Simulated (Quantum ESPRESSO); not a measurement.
**ScCo: energy against a fixed spin moment**

Aim: the energy of ScCo as a function of the total spin moment of its primitive cell.

Main program and level: Quantum ESPRESSO 7.5; PBE; plane waves with GBRV 1.5 PBE potentials, no spin-orbit coupling.

### Step 1. Starting point

Symmetry: Pm-3m, No. 221, cubic system. The conventional cell has a = 3.145 Å, b = 3.145 Å, c = 3.145 Å, α = 90.00°, β = 90.00°, γ = 90.00°. Sc has 8 Co at 2.72 Å nearest. Co has 8 Sc at 2.72 Å nearest. Farther neighbours are not listed.

Structure file:

```cif
data_structure
_symmetry_space_group_name_H-M 'P 1'
_symmetry_Int_Tables_number 1
_cell_length_a 3.1450
_cell_length_b 3.1450
_cell_length_c 3.1450
_cell_angle_alpha 90.000
_cell_angle_beta 90.000
_cell_angle_gamma 90.000
_cell_volume 31.11
loop_
_atom_site_label
_atom_site_type_symbol
_atom_site_fract_x
_atom_site_fract_y
_atom_site_fract_z
_atom_site_occupancy
Sc1 Sc 0.50000 0.50000 0.50000 1
Co2 Co 0.00000 0.00000 0.00000 1
```

The cell comes from the Crystallography Open Database.

### Step 2. No moment imposed

The input, pw.in:

```
&CONTROL
  calculation = 'scf'
  prefix = 'pwscf'
  outdir = './tmp'
  pseudo_dir = './pseudo'
  disk_io = 'nowf'
/
&SYSTEM
  ibrav = 0
  celldm(1) = 8
  nat = 2
  ntyp = 2
  ecutwfc = 40
  ecutrho = 280
  nbnd = 22
  occupations = 'smearing'
  smearing = 'fd'
  degauss = 0.00367493
  nspin = 2
  starting_magnetization(1) = 0
  starting_magnetization(2) = 0.1176
/
&ELECTRONS
  conv_thr = 4d-09
  electron_maxstep = 150
  mixing_beta = 0.3
/
ATOMIC_SPECIES
Sc     44.9559 sc_pbe_v1.uspp.F.UPF
Co     58.9332 co_pbe_v1.2.uspp.F.UPF
CELL_PARAMETERS alat
   0.7428985827435    0.0000000000000    0.0000000000000
   0.0000000000000    0.7428985827435    0.0000000000000
   0.0000000000000    0.0000000000000    0.7428985827435
ATOMIC_POSITIONS crystal
Sc      0.5000000000    0.5000000000    0.5000000000
Co      0.0000000000    0.0000000000    0.0000000000
K_POINTS automatic
8 8 8 0 0 0
```

The run is started by

```
OMP_NUM_THREADS=1 mpirun -n 2 pw.x -nk 2 -in pw.in > pw.out
```

What it wrote:

```text
Program PWSCF v.7.5 starts

     Message from routine setup:
     using ibrav=0 with symmetry is DISCOURAGED, use correct ibrav instead

     K-points division:     npool     =       2
     Subspace diagonalization in iterative solution of the eigenvalue problem:

     G-vector sticks info
     --------------------
     sticks:   dense  smooth     PW     G-vecs:    dense   smooth      PW
     Sum         793     437    145                16663     7123    1357

     Using Slab Decomposition

     bravais-lattice index     =            0
     lattice parameter (alat)  =       8.0000  a.u.
     unit-cell volume          =     209.9223 (a.u.)^3
     number of atoms/cell      =            2
     number of atomic types    =            2
     number of electrons       =        28.00
     number of Kohn-Sham states=           22
     kinetic-energy cutoff     =      40.0000  Ry
     charge density cutoff     =     280.0000  Ry
     scf convergence threshold =      4.0E-09
     mixing beta               =       0.3000
     number of iterations used =            8  plain     mixing
     Exchange-correlation= SLA  PW   PBE  PBE
                           (   1   4   3   4   0   0   0)

     celldm(1)=   8.000000  celldm(2)=   0.000000  celldm(3)=   0.000000
     celldm(4)=   0.000000  celldm(5)=   0.000000  celldm(6)=   0.000000

     crystal axes: (cart. coord. in units of alat)
               a(1) = (   0.742899   0.000000   0.000000 )
               a(2) = (   0.000000   0.742899   0.000000 )
               a(3) = (   0.000000   0.000000   0.742899 )

     reciprocal axes: (cart. coord. in units 2 pi/alat)
               b(1) = (  1.346079  0.000000  0.000000 )
               b(2) = (  0.000000  1.346079  0.000000 )
               b(3) = (  0.000000  0.000000  1.346079 )

     PseudoPot. # 1 for Sc read from file:
     sc_pbe_v1.uspp.F.UPF
     Pseudo is Ultrasoft + core correction, Zval = 11.0
     Generated by new atomic code, or converted to UPF format
     Using radial grid of  849 points,  6 beta functions with:
                l(1) =   0
                l(2) =   0
                l(3) =   1
                l(4) =   1
                l(5) =   2
                l(6) =   2
     Q(r) pseudized with  6 coefficients,  rinner =    1.200   1.200   1.200
                                                       1.200   1.200

     PseudoPot. # 2 for Co read from file:
     co_pbe_v1.2.uspp.F.UPF
     Pseudo is Ultrasoft + core correction, Zval = 17.0
     Generated by new atomic code, or converted to UPF format
     Using radial grid of  863 points,  6 beta functions with:
                l(1) =   0
                l(2) =   0
                l(3) =   1
                l(4) =   1
                l(5) =   2
                l(6) =   2
     Q(r) pseudized with  8 coefficients,  rinner =    1.200   1.200   1.200
                                                       1.200   1.200

     atomic species   valence    mass     pseudopotential
     Sc               11.00    44.95590     Sc( 1.00)
     Co               17.00    58.93320     Co( 1.00)

     Starting magnetic structure
     atomic species   magnetization
     Sc              0.000
     Co              0.118

     48 Sym. Ops., with inversion, found

   Cartesian axes

     site n.     atom                  positions (alat units)
         1        Sc     tau(   1) = (   0.3714493   0.3714493   0.3714493  )
         2        Co     tau(   2) = (   0.0000000   0.0000000   0.0000000  )

     number of k points=    35  Fermi-Dirac smearing, width (Ry)=  0.0037
                       cart. coord. in units 2pi/alat
        k(    1) = (   0.0000000   0.0000000   0.0000000), wk =   0.0019531
        k(    2) = (   0.0000000   0.0000000   0.1682598), wk =   0.0117188
        k(    3) = (   0.0000000   0.0000000   0.3365197), wk =   0.0117188
        k(    4) = (   0.0000000   0.0000000   0.5047795), wk =   0.0117188
        k(    5) = (   0.0000000   0.0000000  -0.6730394), wk =   0.0058594
        [... 30 further k-points ...]

     Dense  grid:    16663 G-vectors     FFT dimensions: (  32,  32,  32)

     Smooth grid:     7123 G-vectors     FFT dimensions: (  24,  24,  24)

     Check: negative core charge=   -0.000029
     Generating pointlists ...
     new r_m :   0.2654 (alat units)  2.1231 (a.u.) for type    1
     new r_m :   0.2654 (alat units)  2.1231 (a.u.) for type    2

     Initial potential from superposition of free atoms

     starting charge      26.9976, renormalised to      28.0000
     Starting wfcs are   26 randomized atomic wfcs

     Self-consistent Calculation

     iteration #  1     ecut=    40.00 Ry     beta= 0.30
     Davidson diagonalization with overlap
     ethr =  1.00E-02,  avg # of iterations =  2.2

     total energy              =    -386.78954014 Ry
     estimated scf accuracy    <      15.56634366 Ry

     total magnetization       =     0.47 Bohr mag/cell
     absolute magnetization    =     1.25 Bohr mag/cell

     iteration #  2     ecut=    40.00 Ry     beta= 0.30
     Davidson diagonalization with overlap
     ethr =  1.00E-02,  avg # of iterations =  3.1

     total energy              =    -393.05418019 Ry
     estimated scf accuracy    <      16.67793323 Ry

     total magnetization       =     0.03 Bohr mag/cell
     absolute magnetization    =     0.09 Bohr mag/cell

     iteration #  3     ecut=    40.00 Ry     beta= 0.30
     Davidson diagonalization with overlap
     ethr =  1.00E-02,  avg # of iterations =  2.0

     total energy              =    -393.13141295 Ry
     estimated scf accuracy    <       5.25772979 Ry

     total magnetization       =     0.03 Bohr mag/cell
     absolute magnetization    =     0.24 Bohr mag/cell

     [... further iterations left out ...]

     iteration # 24     ecut=    40.00 Ry     beta= 0.30
     Davidson diagonalization with overlap
     ethr =  3.28E-09,  avg # of iterations =  1.6

     total energy              =    -392.86125343 Ry
     estimated scf accuracy    <       0.00000202 Ry

     total magnetization       =     0.22 Bohr mag/cell
     absolute magnetization    =     0.67 Bohr mag/cell

     iteration # 25     ecut=    40.00 Ry     beta= 0.30
     Davidson diagonalization with overlap
     ethr =  3.28E-09,  avg # of iterations =  3.2

     total energy              =    -392.86126210 Ry
     estimated scf accuracy    <       0.00000119 Ry

     total magnetization       =     0.22 Bohr mag/cell
     absolute magnetization    =     0.69 Bohr mag/cell

     iteration # 26     ecut=    40.00 Ry     beta= 0.30
     Davidson diagonalization with overlap
     ethr =  3.28E-09,  avg # of iterations =  1.5

     total energy              =    -392.86126209 Ry
     estimated scf accuracy    <       0.00000019 Ry

     total magnetization       =     0.22 Bohr mag/cell
     absolute magnetization    =     0.69 Bohr mag/cell

     iteration # 27     ecut=    40.00 Ry     beta= 0.30
     Davidson diagonalization with overlap
     ethr =  6.71E-10,  avg # of iterations =  2.1

     Magnetic moment per site  (integrated on atomic sphere of radius R)
     atom   1 (R=0.265)  charge=  9.1278  magn= -0.1088
     atom   2 (R=0.265)  charge= 16.0672  magn=  0.4443

     End of self-consistent calculation

     [... lines left out ...]
     the Fermi energy is    13.6562 ev

!    total energy              =    -392.86126214 Ry
     estimated scf accuracy    <          1.9E-09 Ry
     smearing contrib. (-TS)   =      -0.00074522 Ry
     internal energy E=F+TS    =    -392.86051693 Ry

     The total energy is F=E-TS. E is the sum of the following terms:
     one-electron contribution =    -225.73912733 Ry
     hartree contribution      =     125.13010057 Ry
     xc contribution           =     -46.05099029 Ry
     ewald contribution        =    -246.20049987 Ry

     total magnetization       =     0.22 Bohr mag/cell
     absolute magnetization    =     0.69 Bohr mag/cell

     convergence has been achieved in  27 iterations

=------------------------------------------------------------------------------=
   JOB DONE.
=------------------------------------------------------------------------------=
```

The job ended after 22 s (2 MPI ranks of Arm Neoverse V2, shared host; peak memory 0.18 GiB).

Spin moment in the atom's sphere by atom:

```csv
atom,spin moment in the atom's sphere (μB)
Sc1,-0.109
Co2,0.444
```

This step gave:

- smearing term TS: 0.01014 eV
- magnetization: 0.218 μB
- absolute magnetization: 0.689 μB
- final state: ferromagnetic

### Step 3. Moment fixed at 0 μB

The two spin channels are filled to separate Fermi energies, so that the total moment meets the target. Half of the up one less the down one is the slope dE/dM.

Changes to pw.in since step 2:

```diff
@@ -14,3 +14,3 @@
   ecutrho = 280
-  nbnd = 22
+  nbnd = 21
   occupations = 'smearing'
@@ -20,3 +20,4 @@
   starting_magnetization(1) = 0
-  starting_magnetization(2) = 0.1176
+  starting_magnetization(2) = 0.0059
+  tot_magnetization = 0
 /
```

What it wrote:

```text
     [... lines left out ...]
Program PWSCF v.7.5 starts
     [... lines left out ...]
     number of atoms/cell      =            2
     [... lines left out ...]
     number of electrons       =        28.00 (up:  14.00, down:  14.00)
     number of Kohn-Sham states=           21
     kinetic-energy cutoff     =      40.0000  Ry
     charge density cutoff     =     280.0000  Ry
     scf convergence threshold =      4.0E-09
     [... lines left out ...]
     48 Sym. Ops., with inversion, found
     [... lines left out ...]
     number of k points=    35  Fermi-Dirac smearing, width (Ry)=  0.0037
     [... lines left out ...]
     iteration # 32     ecut=    40.00 Ry     beta= 0.30
     [... lines left out ...]
     Magnetic moment per site  (integrated on atomic sphere of radius R)
     atom   1 (R=0.265)  charge=  9.1264  magn= -0.0000
     atom   2 (R=0.265)  charge= 16.0675  magn=  0.0000
     [... lines left out ...]
     the spin up/dw Fermi energies are    13.7836   13.7836 ev
!    total energy              =    -392.86069080 Ry
     estimated scf accuracy    <          5.9E-11 Ry
     smearing contrib. (-TS)   =      -0.00091943 Ry
     [... lines left out ...]
     total magnetization       =     0.00 Bohr mag/cell
     absolute magnetization    =     0.00 Bohr mag/cell
     convergence has been achieved in  32 iterations
```

The job ended after 22 s (2 MPI ranks; peak memory 0.18 GiB; 44 s of CPU time).

Read from the output:

- magnetization: 0 μB
- absolute magnetization: 0 μB
- half the difference of the two Fermi energies: 0 meV
- largest moment: 0 μB

### Step 4. Moment fixed at 0.102 μB

Changes to pw.in since step 3:

```diff
@@ -20,4 +20,4 @@
   starting_magnetization(1) = 0
-  starting_magnetization(2) = 0.0059
-  tot_magnetization = 0
+  starting_magnetization(2) = 0.006
+  tot_magnetization = 0.102
 /
```

What it wrote:

```text
     [... lines left out ...]
Program PWSCF v.7.5 starts
     [... lines left out ...]
     number of atoms/cell      =            2
     [... lines left out ...]
     number of electrons       =        28.00 (up:  14.05, down:  13.95)
     number of Kohn-Sham states=           21
     kinetic-energy cutoff     =      40.0000  Ry
     charge density cutoff     =     280.0000  Ry
     scf convergence threshold =      4.0E-09
     [... lines left out ...]
     48 Sym. Ops., with inversion, found
     [... lines left out ...]
     number of k points=    35  Fermi-Dirac smearing, width (Ry)=  0.0037
     [... lines left out ...]
     iteration # 36     ecut=    40.00 Ry     beta= 0.30
     [... lines left out ...]
     Magnetic moment per site  (integrated on atomic sphere of radius R)
     atom   1 (R=0.265)  charge=  9.1266  magn= -0.0516
     atom   2 (R=0.265)  charge= 16.0672  magn=  0.2108
     [... lines left out ...]
     the spin up/dw Fermi energies are    13.7222   13.8026 ev
!    total energy              =    -392.86085667 Ry
     estimated scf accuracy    <          1.8E-10 Ry
     smearing contrib. (-TS)   =      -0.00088689 Ry
     [... lines left out ...]
     total magnetization       =     0.10 Bohr mag/cell
     absolute magnetization    =     0.33 Bohr mag/cell
     convergence has been achieved in  36 iterations
```

Wall time 27 s (2 MPI ranks); peak memory 0.18 GiB; 54 s of CPU time.

Spin moment in the atom's sphere by atom:

```
atom  spin moment in the atom's sphere (μB)
 Sc1                                 -0.052
 Co2                                  0.211
```

This step gave:

```yaml
magnetization: 0.102 μB
absolute_magnetization: 0.329 μB
half_the_difference_of_the_two_fermi_energies: -40.2 meV
```

### Step 5. Moment fixed at 0.204 μB

Changes to pw.in since step 4:

```diff
@@ -20,4 +20,4 @@
   starting_magnetization(1) = 0
-  starting_magnetization(2) = 0.006
-  tot_magnetization = 0.102
+  starting_magnetization(2) = 0.012
+  tot_magnetization = 0.204
 /
```

What it wrote:

```text
     [... lines left out ...]
Program PWSCF v.7.5 starts
     [... lines left out ...]
     number of atoms/cell      =            2
     [... lines left out ...]
     number of electrons       =        28.00 (up:  14.10, down:  13.90)
     number of Kohn-Sham states=           21
     kinetic-energy cutoff     =      40.0000  Ry
     charge density cutoff     =     280.0000  Ry
     scf convergence threshold =      4.0E-09
     [... lines left out ...]
     48 Sym. Ops., with inversion, found
     [... lines left out ...]
     number of k points=    35  Fermi-Dirac smearing, width (Ry)=  0.0037
     [... lines left out ...]
     iteration # 28     ecut=    40.00 Ry     beta= 0.30
     [... lines left out ...]
     Magnetic moment per site  (integrated on atomic sphere of radius R)
     atom   1 (R=0.265)  charge=  9.1276  magn= -0.1070
     atom   2 (R=0.265)  charge= 16.0670  magn=  0.4278
     [... lines left out ...]
     the spin up/dw Fermi energies are    13.6568   13.7363 ev
!    total energy              =    -392.86124075 Ry
     estimated scf accuracy    <          1.1E-09 Ry
     smearing contrib. (-TS)   =      -0.00076955 Ry
     [... lines left out ...]
     total magnetization       =     0.20 Bohr mag/cell
     absolute magnetization    =     0.67 Bohr mag/cell
     convergence has been achieved in  28 iterations
```

Wall time 20 s (2 MPI ranks); peak memory 0.18 GiB.

Read from the output:

```
magnetization                                 : 0.204 μB
absolute magnetization                        : 0.67 μB
half the difference of the two Fermi energies : -39.8 meV
largest moment                                : 0.4278 μB
```

### Step 6. An input with a fault

One input was spoiled on purpose, to see how the program answers.

The input, pw.in:

```
&CONTROL
  calculation = 'scf'
  prefix = 'pwscf'
  outdir = './tmp'
  pseudo_dir = './pseudo'
  disk_io = 'nowf'
/
&SYSTEM
  ibrav = 0
  nat = 2
  ntyp = 2
  ecutwfc = 40
  ecutrho = 280
  nbnd = 22
  occupations = 'smearing'
  smearing = 'fd'
  degauss = 0.00367493
  nspin = 2
  starting_magnetization(1) = 0
  starting_magnetization(2) = 0.1176
/
&ELECTRONS
  conv_thr = 4d-09
  electron_maxstep = 75
  mixing_beta = 0.3
/
ATOMIC_SPECIES
Sc     44.9559 missing.upf
Co     58.9332 co_pbe_v1.2.uspp.F.UPF
CELL_PARAMETERS angstrom
   3.1450000000    0.0000000000    0.0000000000
   0.0000000000    3.1450000000    0.0000000000
   0.0000000000    0.0000000000    3.1450000000
ATOMIC_POSITIONS crystal
Sc      0.5000000000    0.5000000000    0.5000000000
Co      0.0000000000    0.0000000000    0.0000000000
K_POINTS automatic
8 8 8 0 0 0
```

What it wrote:

```text
     [... lines left out ...]
Program PWSCF v.7.5 starts
     Error in routine readpp (1):
     file ./pseudo/missing.upf not found
 %%%%%%%%%%%%%%%%%%%%%%%%%%%%%%%%%%%%%%%%%%%%%%%%%%%%%%%%%%%%%%%%%%%%%%%%%%%%%%
     stopping ...
```

The job ended after 0.5 s (2 MPI ranks; peak memory 0.05 GiB).

The run ended with an error.

The program's message: “readpp (1): file ./pseudo/missing.upf not found”

The fault put into the input: a potential file that isn't there.

### Step 7. The curve

The runs not shown differ in the target, the start and the number of states alone. The point at 0.22 μB is the free run, entered with slope zero.

The energy over the lowest by total spin moment:

```
total spin moment (μB a cell)  energy over the lowest (meV a cell)
                        0.000                                 7.77
                        0.102                                 5.52
                        0.204                                0.291
                        0.218                                    0
                        0.307                                 6.01
                        0.409                                 18.7
                        0.511                                 34.3
                        0.613                                 58.1
                        0.716                                 89.4
                        0.818                                  127
```

Table of dE/dM by total spin moment:

```
total spin moment (μB a cell)  dE/dM (meV/μB)
                        0.000         -0.0166
                        0.102           -40.2
                        0.204           -39.8
                        0.218               0
                        0.307             108
                        0.409             136
                        0.511             179
                        0.613             275
                        0.716             336
                        0.818             396
```

Largest site moment against total spin moment:

| total spin moment (μB a cell) | largest site moment (μB) |
| --- | --- |
| 0.000 | 2.4e-5 |
| 0.102 | 0.211 |
| 0.204 | 0.428 |
| 0.218 | 0.444 |
| 0.307 | 0.521 |
| 0.409 | 0.654 |
| 0.511 | 0.777 |
| 0.613 | 0.851 |
| 0.716 | 0.913 |
| 0.818 | 0.988 |

### Step 8. Outcome

```json
{
  "moment of the free run": "0.22 μB a cell",
  "energy at zero total moment": "7.77 meV a cell over the lowest",
  "ΔE/ΔM² from the lowest point to 0.41 and to 0.00 μB": "512 and 164 meV/μB²"
}
```

At zero total moment the site moments vanish, so the 7.8 meV a cell is the energy of forming them. The points show one minimum alone. The cell holds one seeded atom, so opposed orders, which may lie lower, cannot form in it.

[Logs and program files are shortened in this print: banners, set-up blocks, solver, clock and traceback lines can be left out without a mark of their own.]

[Logs are printed without paths, hosts, clocks, repeated set-up lines and the standing remarks that a program may print on its own settings, such as how far it seeks lower states.]

[Hosts, paths, dates, database ids (printed as entryN), source tags and the programs' standing remarks are cut or masked in the printed files.]

[Where a cell is said to come from a database of computed structures, the database is the Materials Project.]
